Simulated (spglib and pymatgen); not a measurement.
Space group Fm-3m (No. 225); a = 10.7805 Å, b = 10.7805 Å, c = 10.7805 Å, α = 90.00°, β = 90.00°, γ = 90.00°

```tsv
atom	site	symmetry	x	y	z
Cs	8c	-43m	0.2500	0.2500	0.2500
Li	4b	m-3m	0.5000	0.5000	0.5000
Nd	4a	m-3m	0.0000	0.0000	0.0000
Cl	24e	4m.m	0.0000	0.0000	0.2542
```

Question: Expand the sites to the full conventional cell.

Answer: 40 atoms, in fractional coordinates:

```csv
atom,x,y,z
Cs,0.2500,0.2500,0.2500
Cs,0.2500,0.2500,0.7500
Cs,0.2500,0.7500,0.2500
Cs,0.2500,0.7500,0.7500
Cs,0.7500,0.2500,0.2500
Cs,0.7500,0.2500,0.7500
Cs,0.7500,0.7500,0.2500
Cs,0.7500,0.7500,0.7500
Li,0.0000,0.0000,0.5000
Li,0.0000,0.5000,0.0000
Li,0.5000,0.0000,0.0000
Li,0.5000,0.5000,0.5000
Nd,0.0000,0.0000,0.0000
Nd,0.0000,0.5000,0.5000
Nd,0.5000,0.0000,0.5000
Nd,0.5000,0.5000,0.0000
Cl,0.0000,0.0000,0.2542
Cl,0.0000,0.0000,0.7458
Cl,0.0000,0.2458,0.5000
Cl,0.0000,0.2542,0.0000
Cl,0.0000,0.5000,0.2458
Cl,0.0000,0.5000,0.7542
Cl,0.0000,0.7458,0.0000
Cl,0.0000,0.7542,0.5000
Cl,0.2458,0.0000,0.5000
Cl,0.2458,0.5000,0.0000
Cl,0.2542,0.0000,0.0000
Cl,0.2542,0.5000,0.5000
Cl,0.5000,0.0000,0.2458
Cl,0.5000,0.0000,0.7542
Cl,0.5000,0.2458,0.0000
Cl,0.5000,0.2542,0.5000
Cl,0.5000,0.5000,0.2542
Cl,0.5000,0.5000,0.7458
Cl,0.5000,0.7458,0.5000
Cl,0.5000,0.7542,0.0000
Cl,0.7458,0.0000,0.0000
Cl,0.7458,0.5000,0.5000
Cl,0.7542,0.0000,0.5000
Cl,0.7542,0.5000,0.0000
```

Structure: Materials Project mp-1111841, relaxed with DFT. Worked out with spglib and pymatgen to 0.01 Å.
